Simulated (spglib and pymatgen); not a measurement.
## KF3: a form to analyse

Space group P2₁2₁2₁ (No. 19); a = 7.371 Å, b = 7.596 Å, c = 9.898 Å, α = 90.00°, β = 90.00°, γ = 90.00°

| atom | site | symmetry | x | y | z |
|---|---|---|---|---|---|
| K | 4a | 1 | 0.0716 | 0.2269 | 0.1475 |
| K | 4a | 1 | 0.0321 | 0.1742 | 0.6294 |
| F | 4a | 1 | 0.7107 | 0.3068 | 0.1243 |
| F | 4a | 1 | 0.4608 | 0.2033 | 0.1105 |
| F | 4a | 1 | 0.2316 | 0.0618 | 0.3716 |
| F | 4a | 1 | 0.2338 | 0.4668 | 0.4903 |
| F | 4a | 1 | 0.2654 | 0.5367 | 0.1894 |
| F | 4a | 1 | 0.0069 | 0.3787 | 0.4054 |

Primitive lattice vectors (Å):
```
7.3713  0.0000  0.0000
0.0000  7.5965  0.0000
0.0000  0.0000  9.8979
```

### Question
Give the reciprocal lattice vectors (with 2π) and the volume of the Brillouin zone.

### Answer
rows in 1/Å:
```
0.8524  0.0000  0.0000
0.0000  0.8271  0.0000
0.0000  0.0000  0.6348
```

Zone volume 0.4475 Å⁻³.

### Question
How many irreducible k-points remain of a Γ-centred 3×3×3 mesh, with time reversal?

### Answer
8 of 27.

Coordinates from mp-867934 of the Materials Project (computed, not measured). Worked out with spglib and pymatgen to 0.01 Å.
